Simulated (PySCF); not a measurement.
Gas-phase reaction: AlO + 2 H + AlF2 = AlH + AlF2OH

Method: PySCF energies plus ideal-gas RRHO corrections (1 bar). † marks an energy on the PBE0/def2-TZVP geometry and frequencies. Open shells (unrestricted): AlO (multiplicity 2), H (multiplicity 2), AlF2 (multiplicity 2); the rest are closed-shell singlets. AlF2OH: computed as isolated molecules; such fragments, hydroxides, amides, oligomers or adducts are transient or little studied in the gas. The harmonic model lacks anharmonicity and excited electronic states, which grow with temperature; levels with a mode under 35 cm⁻¹ are left out.

| level | ΔE electronic, kJ | ΔH°(298 K), kJ | ΔS°(298 K), J/K | ΔG°(2000 K), kJ |
|---|---|---|---|---|
| BLYP/def2-TZVP† | -730 | -696 | -226 | -227 |
| PBE/def2-TZVP† | -720 | -686 | -226 | -216 |
| PBE0/def2-QZVP† | -760 | -726 | -226 | -257 |
| PBE0/def2-SVP† | -771 | -737 | -226 | -267 |
| r2SCAN/def2-TZVP† | -740 | -706 | -226 | -237 |
| LDA/def2-TZVP† | -799 | -765 | -226 | -295 |
| ωB97X-V/def2-TZVP† | -797 | -763 | -226 | -294 |
ΔH° is lowest at LDA/def2-TZVP† and highest at PBE/def2-TZVP†. No reference value is set beside these.
